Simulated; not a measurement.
# Li2FePCO7: paramagnetic NMR shifts

Wanted: contact shifts and dipolar anisotropies of 7Li, 31P and 13C in paramagnetic Li2FePCO7 at 330 K.

Calculated with an electronic-structure code; DFT, PBEsol+U, plane-wave PAW, default files (PAW set soft_2), collinear spin, scalar-relativistic.

**1. Set-up**

The cell holds 24 atoms: 2 Fe, 2 P, 14 O, 2 C and 4 Li. Cell: a = 5.063 Å, b = 6.343 Å, c = 8.506 Å, α = 96.1°, β = 93.0°, γ = 94.3°.

The cell is a computed entry of the Materials Project; it need not be the form that is stable at ambient conditions. The atoms were relaxed beforehand at this level of theory at fixed cell, with all moments parallel.

**2. Saturated spin state**

The hyperfine field is read from the state with all Fe moments parallel, which stands for the saturated paramagnet. A Hubbard U holds the open shell closer to the ion than the plain functional does, which changes how much spin reaches the ligands.

Contents of input.yaml:

```yaml
crystal:
  lattice:
    - [5.063027, 0.0, 0.0]
    - [-0.470397, 6.325674, 0.0]
    - [-0.452052, -0.938807, 8.442402]
  atoms:
    - { symbol: Fe, position: [0.8087095988, 0.2510650068, 0.148234983], spin: 5.0 }
    - { symbol: Fe, position: [0.1912904012, 0.7489349932, 0.851765017], spin: 5.0 }
    - { symbol: P, position: [0.711102471, 0.7424658692, 0.0761217181] }
    - { symbol: P, position: [0.288897529, 0.2575341308, 0.9238782819] }
    - { symbol: O, position: [0.8819804934, 0.9402942129, 0.1571689453] }
    - { symbol: O, position: [0.9723924382, 0.2798143191, 0.3800244658] }
    - { symbol: O, position: [0.8253276603, 0.6756089364, 0.9131114524] }
    - { symbol: O, position: [0.7125302967, 0.5572826362, 0.1797403458] }
    - { symbol: O, position: [0.7054169788, 0.2514566999, 0.5825245889] }
    - { symbol: O, position: [0.5811813486, 0.1993804246, 0.9478876458] }
    - { symbol: O, position: [0.4558547565, 0.7839407397, 0.6726224287] }
    - { symbol: O, position: [0.5441452435, 0.2160592603, 0.3273775713] }
    - { symbol: O, position: [0.4188186514, 0.8006195754, 0.0521123542] }
    - { symbol: O, position: [0.2945830212, 0.7485433001, 0.4174754111] }
    - { symbol: O, position: [0.2874697033, 0.4427173638, 0.8202596542] }
    - { symbol: O, position: [0.1180195066, 0.0597057871, 0.8428310547] }
    - { symbol: O, position: [0.1746723397, 0.3243910636, 0.0868885476] }
    - { symbol: O, position: [0.0276075618, 0.7201856809, 0.6199755342] }
    - { symbol: C, position: [0.74345405, 0.2489137754, 0.4372635726] }
    - { symbol: C, position: [0.25654595, 0.7510862246, 0.5627364274] }
    - { symbol: Li, position: [0.7534328184, 0.0340090051, 0.7269883401] }
    - { symbol: Li, position: [0.6439901859, 0.5160023861, 0.7166052971] }
    - { symbol: Li, position: [0.3560098141, 0.4839976139, 0.2833947029] }
    - { symbol: Li, position: [0.2465671816, 0.9659909949, 0.2730116599] }
magnetization:
  spin_polarized: true
kpoints:
  mp_grid: { grid: [5, 4, 3] }
scf:
  lower_state_search: "off"
  occupations: { method: fermi_dirac, width: 0.02 }
hamiltonian:
  xc: pbesol
  hubbard: [{ species: Fe, l: d, u_eff: 4 }]
output:
  efg:
    contact_densities: true
    quadrupole_moments_barn: { O: -0.02558, Li: -0.0401 }
  forces: false
  write_density: true
  write_potential: true
  elf: true
  volumetric_format: npy
```

Command:

```sh
> dft run input.yaml --threads 4 --pin off --max-ram 16384MiB --backend cpu --events-out ev --progress --plain --runs-dir out
```

Numbers of over 12 decimals in the logs are rounded to 6 here.

Log:

```text
[a pick of lines, long numbers rounded; other set-up, energy and force rows are left out]
Functional definition: PBEsol
Crystal: 24 atoms, lattice volume = 270.385 Å³
Basis set: ecut = 420 eV, 5289 PW (Γ)
Symmetry: 2 space group operations
Magnetic group: BNS 2.4 (UNI 4), of the structure as read, at distance tolerance 6.5e-5 Å
k-points: 31 of 60
Functional: x = pbesol(κ = 0.804, μ = 0.123457), c = pbesol(β = 0.046)
SCF iter   1: F=—  HF=-19570.613946 eV  |F-HF|=—  |Δ(HF+E_count)|=         —  Δρ=3.32e-1 (↑7.96e-2 ↓3.32e-1)  dr2=5.64e2  dr2_m=5.53e1  M=1.358 μB ∫|m|=1.572 μB  β_m=0.30  ethr=3.10e-3  ⟨swp⟩=6.9  Hψ=29194  notcnv=0  defer=134
preconditioner: auto → Kerker (q_TF=auto, 2.462 Å⁻¹)  [metal: Δε(μ)=0.002 eV  Ē_g=16.106 eV  σ=0.020 eV  W_gap=0.03  n_scr=66 (ndim 8)  ℏωp=24.9 eV  f_vac=0.052  D(μ)=14.72/eV (n_scr^D=136)]
SCF iter   2: F=—  HF=-19554.418038 eV  |F-HF|=—  |Δ(HF+E_count)|=    1.62e1  Δρ=1.08e-1 (↑6.88e-2 ↓1.08e-1)  dr2=5.25e1  dr2_m=3.14e0  M=10.000 μB ∫|m|=10.002 μB  β_m=1.00  ethr=3.10e-3  ⟨swp⟩=4.5  Hψ=17939  notcnv=0  defer=1295
preconditioner: auto → Resta (q_TF=auto, 2.462 Å⁻¹)  ε∞=3.3  [insulator: Δε(μ)=2.452 eV  Ē_g=16.272 eV  σ=0.020 eV  W_gap=1.00  n_scr=66 (ndim 8)  ℏωp=24.9 eV  f_vac=0.037  D(μ)=0.00/eV (n_scr^D=0)  ε∞_Penn≈3.3]
SCF iter   3: F=—  HF=-19543.306839 eV  |F-HF|=—  |Δ(HF+E_count)|=    1.11e1  Δρ=5.01e-2 (↑4.27e-2 ↓5.01e-2)  dr2=1.73e1  dr2_m=8.43e-2  M=10.000 μB ∫|m|=10.008 μB  β_m=1.00  ethr=3.10e-3  ⟨swp⟩=3.7  Hψ=13207  notcnv=0  defer=1252
SCF iter   4: F=—  HF=-19540.937242 eV  |F-HF|=—  |Δ(HF+E_count)|=    2.37e0  Δρ=1.62e-2 (↑1.43e-2 ↓1.62e-2)  dr2=1.45e0  dr2_m=1.02e-1  M=10.000 μB ∫|m|=10.006 μB  β_m=0.30  ethr=3.10e-3  ⟨swp⟩=3.5  Hψ=13868  notcnv=0  defer=1343
SCF iter   5: F=—  HF=-19541.384398 eV  |F-HF|=—  |Δ(HF+E_count)|=   4.47e-1  Δρ=1.06e-2 (↑1.03e-2 ↓1.06e-2)  dr2=8.12e-1  dr2_m=3.29e-2  M=10.000 μB ∫|m|=10.011 μB  β_m=0.65  ethr=9.95e-4  ⟨swp⟩=2.0  Hψ=6527  notcnv=0  defer=1345
SCF iter   6: F=—  HF=-19542.114785 eV  |F-HF|=—  |Δ(HF+E_count)|=   7.30e-1  Δρ=1.52e-2 (↑6.37e-3 ↓1.52e-2)  dr2=9.61e-1  dr2_m=7.80e-2  M=10.000 μB ∫|m|=10.015 μB  β_m=0.53  ethr=5.56e-4  ⟨swp⟩=3.1  Hψ=11389  notcnv=0  defer=1345
SCF iter   7: F=—  HF=-19541.971604 eV  |F-HF|=—  |Δ(HF+E_count)|=   1.43e-1  Δρ=1.59e-3 (↑1.43e-3 ↓1.59e-3)  dr2=2.62e-2  dr2_m=1.25e-3  M=10.000 μB ∫|m|=10.028 μB  β_m=0.61  ethr=5.56e-4  ⟨swp⟩=2.6  Hψ=10387  notcnv=0  defer=1342
SCF iter   8: F=—  HF=-19541.981771 eV  |F-HF|=—  |Δ(HF+E_count)|=   1.02e-2  Δρ=1.50e-3 (↑7.11e-4 ↓1.50e-3)  dr2=1.32e-2  dr2_m=8.21e-4  M=10.000 μB ∫|m|=10.032 μB  β_m=0.64  ethr=1.80e-5  ⟨swp⟩=3.0  Hψ=9573  notcnv=0  defer=1342
SCF iter   9: F=—  HF=-19541.986188 eV  |F-HF|=—  |Δ(HF+E_count)|=   4.42e-3  Δρ=4.78e-4 (↑2.90e-4 ↓4.78e-4)  dr2=2.11e-3  dr2_m=1.02e-4  M=10.000 μB ∫|m|=10.035 μB  β_m=0.76  ethr=9.03e-6  ⟨swp⟩=2.1  Hψ=8116  notcnv=0  defer=1342
SCF iter  10: F=—  HF=-19541.988082 eV  |F-HF|=—  |Δ(HF+E_count)|=   1.89e-3  Δρ=2.38e-4 (↑2.17e-4 ↓2.38e-4)  dr2=4.87e-4  dr2_m=4.08e-6  M=10.000 μB ∫|m|=10.037 μB  β_m=0.69  ethr=1.45e-6  ⟨swp⟩=2.3  Hψ=9295  notcnv=0  defer=1342
SCF iter  11: F=—  HF=-19541.988202 eV  |F-HF|=—  |Δ(HF+E_count)|=   1.20e-4  Δρ=1.35e-4 (↑6.87e-5 ↓1.35e-4)  dr2=8.00e-5  dr2_m=8.01e-6  M=10.000 μB ∫|m|=10.037 μB  β_m=0.76  ethr=3.34e-7  ⟨swp⟩=2.6  Hψ=9096  notcnv=0  defer=1342
SCF iter  12: F=—  HF=-19541.988214 eV  |F-HF|=—  |Δ(HF+E_count)|=   1.19e-5  Δρ=8.83e-5 (↑2.77e-5 ↓8.83e-5)  dr2=3.09e-5  dr2_m=3.37e-6  M=10.000 μB ∫|m|=10.037 μB  β_m=0.88  ethr=5.48e-8  ⟨swp⟩=2.1  Hψ=9015  notcnv=0  defer=1342
SCF iter  13: F=—  HF=-19541.988230 eV  |F-HF|=—  |Δ(HF+E_count)|=   1.54e-5  Δρ=2.61e-5 (↑2.31e-5 ↓2.61e-5)  dr2=4.83e-6  dr2_m=1.25e-7  M=10.000 μB ∫|m|=10.036 μB  β_m=0.74  ethr=2.12e-8  ⟨swp⟩=2.0  Hψ=8302  notcnv=0  defer=1342
SCF iter  14: F=—  HF=-19541.988230 eV  |F-HF|=—  |Δ(HF+E_count)|=   8.08e-8  Δρ=8.69e-6 (↑6.46e-6 ↓8.69e-6)  dr2=4.13e-7  dr2_m=1.74e-8  M=10.000 μB ∫|m|=10.036 μB  β_m=0.77  ethr=3.31e-9  ⟨swp⟩=2.4  Hψ=9807  notcnv=0  defer=1342
iter 15 met the thresholds in force, and the SCF goes on: an eigenvalue changes by 0.504 meV, over its tolerance of 0.500 meV (output.eigenvalues, Limitations)
SCF iter  15: F=-19541.988230 eV  HF=-19541.988230 eV  |F-HF|=2.87e-8  |Δ(HF+E_count)|=   9.98e-8  Δρ=2.99e-6 (↑2.37e-6 ↓2.99e-6)  dr2=6.32e-8  dr2_m=1.53e-9  M=10.000 μB ∫|m|=10.036 μB  β_m=0.87  ethr=6.85e-11  ⟨swp⟩=17.7  Hψ=37255  notcnv=0
iter 16 met the thresholds in force, and the SCF goes on: an eigenvalue changes by 0.70 meV, over its tolerance of 0.50 meV (output.eigenvalues, Limitations)
SCF iter  16: F=-19541.988230 eV  HF=-19541.988230 eV  |F-HF|=2.90e-8  |Δ(HF+E_count)|=   5.71e-8  Δρ=2.46e-6 (↑2.21e-6 ↓2.46e-6)  dr2=4.81e-8  dr2_m=1.05e-9  M=10.000 μB ∫|m|=10.036 μB  β_m=1.00  ethr=4.33e-11  ⟨swp⟩=2.1  Hψ=17920  notcnv=0
SCF iter  17: F=-19541.988230 eV  HF=-19541.988230 eV  |F-HF|=4.39e-7  |Δ(HF+E_count)|=   1.02e-7  Δρ=7.94e-6 (↑5.08e-6 ↓7.94e-6)  dr2=4.55e-7  dr2_m=1.18e-8  M=10.000 μB ∫|m|=10.036 μB  β_m=1.00  ethr=3.30e-11  ⟨swp⟩=3.0  Hψ=11724  notcnv=0  κ⁻¹=1.0e0(r=1)
[...]
atom   6  O  V_zz =    +9.892192   η = 0.4533   by run symmetry: allowed   C_q = -6.1185 MHz
            electrostatic potential = -618.704429 V   contact ρ = 2143.934966 e/Å³   contact ρ_s (e/Å³): all electrons +0.326570, valence +0.539117
  atom   7  O  V_zz =    +9.048986   η = 0.4286   by run symmetry: allowed   C_q = -5.5970 MHz
            electrostatic potential = -618.595039 V   contact ρ = 2142.304480 e/Å³   contact ρ_s (e/Å³): all electrons +0.631692, valence +0.774531
  atom   8  O  V_zz =    +9.387921   η = 0.2570   by run symmetry: allowed   C_q = -5.8066 MHz
            electrostatic potential = -618.863964 V   contact ρ = 2142.487709 e/Å³   contact ρ_s (e/Å³): all electrons +0.742397, valence +0.880581
  atom   9  O  V_zz =   -12.510072   η = 0.8091   by run symmetry: allowed   C_q = +7.7378 MHz
            electrostatic potential = -618.914989 V   contact ρ = 2142.072848 e/Å³   contact ρ_s (e/Å³): all electrons +0.020438, valence +0.067318
  atom  10  O  V_zz =    +8.973206   η = 0.6208   by run symmetry: allowed   C_q = -5.5501 MHz
            electrostatic potential = -618.649087 V   contact ρ = 2142.645480 e/Å³   contact ρ_s (e/Å³): all electrons +0.591597, valence +0.749947
  atom  11  O  V_zz =   +10.594748   η = 0.2058   by run symmetry: allowed   C_q = -6.5531 MHz
            electrostatic potential = -618.443947 V   contact ρ = 2143.224832 e/Å³   contact ρ_s (e/Å³): all electrons +0.357422, valence +0.549974
  atom  12  O  V_zz =   +10.594748   η = 0.2058   by run symmetry: allowed   C_q = -6.5531 MHz
            electrostatic potential = -618.443947 V   contact ρ = 2143.224832 e/Å³   contact ρ_s (e/Å³): all electrons +0.357422, valence +0.549974
  atom  13  O  V_zz =    +8.973206   η = 0.6208   by run symmetry: allowed   C_q = -5.5501 MHz
            electrostatic potential = -618.649087 V   contact ρ = 2142.645480 e/Å³   contact ρ_s (e/Å³): all electrons +0.591597, valence +0.749947
  atom  14  O  V_zz =   -12.510072   η = 0.8091   by run symmetry: allowed   C_q = +7.7378 MHz
            electrostatic potential = -618.914989 V   contact ρ = 2142.072848 e/Å³   contact ρ_s (e/Å³): all electrons +0.020438, valence +0.067318
  atom  15  O  V_zz =    +9.387921   η = 0.2570   by run symmetry: allowed   C_q = -5.8066 MHz
            electrostatic potential = -618.863964 V   contact ρ = 2142.487709 e/Å³   contact ρ_s (e/Å³): all electrons +0.742397, valence +0.880581
  atom  16  O  V_zz =    +8.976786   η = 0.4871   by run symmetry: allowed   C_q = -5.5523 MHz
            electrostatic potential = -618.793730 V   contact ρ = 2142.459148 e/Å³   contact ρ_s (e/Å³): all electrons +0.645565, valence +0.779918
  atom  17  O  V_zz =    +9.048986   η = 0.4286   by run symmetry: allowed   C_q = -5.5970 MHz
            electrostatic potential = -618.595039 V   contact ρ = 2142.304480 e/Å³   contact ρ_s (e/Å³): all electrons +0.631692, valence +0.774531
  atom  18  O  V_zz =    +9.892192   η = 0.4533   by run symmetry: allowed   C_q = -6.1185 MHz
            electrostatic potential = -618.704429 V   contact ρ = 2143.934966 e/Å³   contact ρ_s (e/Å³): all electrons +0.326570, valence +0.539117
  atom  19  C  V_zz =    +2.525353   η = 0.3496   by run symmetry: allowed
            electrostatic potential = -407.837634 V   contact ρ = 860.098490 e/Å³   contact ρ_s (e/Å³): all electrons -0.013930, valence -0.016926
  atom  20  C  V_zz =    +2.525353   η = 0.3496   by run symmetry: allowed
            electrostatic potential = -407.837634 V   contact ρ = 860.098490 e/Å³   contact ρ_s (e/Å³): all electrons -0.013930, valence -0.016926
  atom  21  Li V_zz =    +0.129442   η = 0.8462   by run symmetry: allowed   C_q = -0.1255 MHz
            electrostatic potential = -166.827534 V   contact ρ = 92.868030 e/Å³   contact ρ_s (e/Å³): all electrons +0.004863, valence +0.004767
  atom  22  Li V_zz =    -0.136743   η = 0.4416   by run symmetry: allowed   C_q = +0.1326 MHz
            electrostatic potential = -167.041230 V   contact ρ = 92.915635 e/Å³   contact ρ_s (e/Å³): all electrons +0.002524, valence +0.002512
  atom  23  Li V_zz =    -0.136743   η = 0.4416   by run symmetry: allowed   C_q = +0.1326 MHz
            electrostatic potential = -167.041230 V   contact ρ = 92.915635 e/Å³   contact ρ_s (e/Å³): all electrons +0.002524, valence +0.002512
  atom  24  Li V_zz =    +0.129442   η = 0.8462   by run symmetry: allowed   C_q = -0.1255 MHz
            electrostatic potential = -166.827534 V   contact ρ = 92.868030 e/Å³   contact ρ_s (e/Å³): all electrons +0.004863, valence +0.004767
--- Band table (eV; the first three rows and the last of 62) ---
  k-point 0 ↑: bands = ["-87.1532", "-87.1532", "-53.3270", "-53.3269", "-53.2246", "-53.2246", "-53.1776", "-53.1776", "-39.0159", "-39.0159", "-38.8558", "-38.8556", "-18.0647", "-18.0068", "-17.0592", "-16.7583", "-15.1324", "-15.0874", "-14.6401", "-14.6303", "-14.5288", "-14.5086", "-14.4087", "-14.3818", "-14.3020", "-14.2891", "-5.2062", "-5.1585", "-4.2034", "-4.1977", "-3.7664", "-3.6654", "-3.5810", "-3.446 [...]
  k-point 1 ↑: bands = ["-87.1532", "-87.1532", "-53.3270", "-53.3269", "-53.2246", "-53.2246", "-53.1776", "-53.1776", "-39.0159", "-39.0159", "-38.8558", "-38.8556", "-18.0599", "-18.0107", "-17.0629", "-16.7574", "-15.1179", "-15.0942", "-14.6535", "-14.6127", "-14.5400", "-14.5090", "-14.4084", "-14.3816", "-14.3014", "-14.2887", "-5.2068", "-5.1604", "-4.1840", "-4.1669", "-3.7732", "-3.6921", "-3.6221", "-3.442 [...]
  k-point 2 ↑: bands = ["-87.1532", "-87.1532", "-53.3270", "-53.3269", "-53.2246", "-53.2246", "-53.1776", "-53.1776", "-39.0159", "-39.0159", "-38.8558", "-38.8557", "-18.0557", "-18.0139", "-17.0093", "-16.7900", "-15.1325", "-15.0960", "-14.6394", "-14.6286", "-14.5355", "-14.5174", "-14.4418", "-14.3813", "-14.3340", "-14.2511", "-5.0721", "-4.9993", "-4.1775", "-4.1240", "-3.7917", "-3.6787", "-3.6220", "-3.478 [...]
  k-point 30 ↓: bands = ["-82.2045", "-82.2045", "-48.4307", "-48.4307", "-48.4118", "-48.4117", "-48.3688", "-48.3688", "-39.0146", "-39.0146", "-38.8553", "-38.8551", "-17.9114", "-17.8756", "-16.7831", "-16.6363", "-15.0231", "-14.9997", "-14.5077", "-14.4924", "-14.4019", "-14.3965", "-14.2229", "-14.2065", "-14.1607", "-14.0688", "-4.4940", "-4.2224", "-3.8153", "-3.6650", "-2.7659", "-2.6463", "-2.4070", "-2.22 [...]
Occupation matrices written to <dir>
[key lines of the parts left out:]
SCF converged after 18 iterations
Magnetization: 10.0000 μB (78.0000 up, 68.0000 down)
Free energy (F): -19541.988230 eV
Fermi energy:    4.815280 eV
```

The job ended after 65 s (4 threads of Arm Neoverse V2, shared host; peak memory 2.1 GiB).

The cell holds 10.00 μB on 2 Fe, so S = 2.50. The contact field is B = (2μ₀/3) μB ρ_s, 7.769 T for 1 e/Å³, and A_iso = γB/(2πS) sums over all ions. The valence part leaves out the polarisation of the shells that the files keep in the core (H has none; for Li and Na most or all inner electrons count as valence):

```tsv
site	atom	atoms in cell	links to Fe	field (T)	valence part (T)	A_iso (MHz)
Li(1)	21	2	3 Fe through links of 102° (1) and 114 to 119° (2)	0.0378	0.0370	0.250
Li(2)	22	2	2 Fe through links of 87 to 95° (3) and 104° (1)	0.0196	0.0195	0.130
P	3	2	4 Fe through links of 126 to 135° (4)	2.91	2.87	20.1
C	19	2	1 Fe through links of 91 to 93° (2)	-0.108	-0.132	-0.464
O(1)	5	2	bonded to 1 Fe at 2.04 Å	5.02	6.06	-11.6
O(2)	6	2	bonded to 1 Fe at 2.08 Å	2.54	4.19	-5.86
O(3)	7	2	bonded to 1 Fe at 1.99 Å	4.91	6.02	-11.3
O(4)	8	2	bonded to 1 Fe at 2.03 Å	5.77	6.84	-13.3
O(5)	9	2	no Fe within 3.2 Å	0.159	0.523	-0.367
O(6)	10	2	bonded to 1 Fe at 1.99 Å	4.60	5.83	-10.6
O(7)	11	2	bonded to 1 Fe at 2.10 Å	2.78	4.27	-6.41
```

Spin density in the ac plane at fractional y = 0.249, with atoms of Fe and P and O and C within 0.2 Å of it.

Ten even steps from '0' (0.00 × 1e0 e/Å³) to '9' (8.45 × 1e0 e/Å³), each cell a mean:
```
00000000000000
00000000000000
00000000000000
00000000000000
00000000000000
00000000000000
00000000000000
00000000000000
00000000000000
00000000000000
00000000000000
00000000000000
00000000000000
00000000000000
00000000000000
00000000000000
00000000000000
00000000000100
00000000002630
00000000004950
00000000001320
00000000000000
00000000000000
```
Columns run along a (5.1 Å), rows up along c (8.5 Å). Atoms in or near the plane, at fractional coordinates: Fe at (0.81, 0.15), P at (0.29, 0.92), O at (0.97, 0.38), O at (0.71, 0.58), C at (0.74, 0.44).

(Continued in part 2 of 2.)

[Logs are printed without paths, hosts, clocks, repeated set-up lines and the standing remarks that a program may print on its own settings, such as how far it seeks lower states.]

[Hosts, paths, dates, database ids (printed as entryN), source tags and the programs' standing remarks are cut or masked in the printed files.]
